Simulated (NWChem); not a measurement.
System: C₂H₃BF₂O; SMILES CC(=O)B(F)F

```xyz
9

C     -0.6310    -1.7143    -0.8375
C      0.0906    -0.7973     0.1065
O      0.7826    -1.2033     1.0196
B     -0.0059     0.7956    -0.0083
F      0.9344     1.4897    -0.6106
F     -0.9937     1.4564     0.5570
H     -0.3144    -1.5139    -1.8748
H     -1.7159    -1.5207    -0.7943
H     -0.4247    -2.7615    -0.5766
```
Atoms are numbered in this order, from 1.

Program: NWChem. Pople sets run with spherical d functions. The geometry was optimised at PBE0/def2-SVP. Vertical excitations in the gas phase; the lowest state need not have the same character in each row.

```json
[
 {"level": "PBE/6-31G*, TDA", "lowest excitation, singlet (eV)": "3.77", "oscillator strength of that lowest state": "0.001", "lowest triplet (eV)": "3.04", "orbital gap (eV)": "3.45"},
 {"level": "B3LYP/6-31G*, TDA", "lowest excitation, singlet (eV)": "3.89", "oscillator strength of that lowest state": "0.000", "lowest triplet (eV)": "3.18", "orbital gap (eV)": "5.76"},
 {"level": "PBE0/6-31G*, TDA", "lowest excitation, singlet (eV)": "3.89", "oscillator strength of that lowest state": "0.000", "lowest triplet (eV)": "[?]", "orbital gap (eV)": "[?]"}
]
```

Question: Fill in the missing entries.

Answer: 
- PBE0/6-31G*, TDA, lowest triplet (eV): 3.13
- PBE0/6-31G*, TDA, orbital gap (eV): 6.27
